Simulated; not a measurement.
Energy per area of a face: (0001) film, 4 layers, bare. Against the bulk crystal on the same in-plane k-mesh (and the ending's molecule); atoms relaxed in the symmetry of the start, in-plane lattice held, smallest surface cell. Spin was allowed only where a name says so.

Candidates: Be (hcp); Zn (hcp); Ti (hcp), spin-polarised, net moment 1.2 μB; Co (hcp), spin-polarised, net moment 6.8 μB. No spin-orbit coupling.

Task: Rank these by energy per area (lowest first), as the program with PBE gives it.

Result: Zn (hcp) (0.28 J/m²), Be (hcp) (1.8 J/m²), Ti (hcp), spin-polarised, net moment 1.2 μB (2.0 J/m²), Co (hcp), spin-polarised, net moment 6.8 μB (2.1 J/m²)
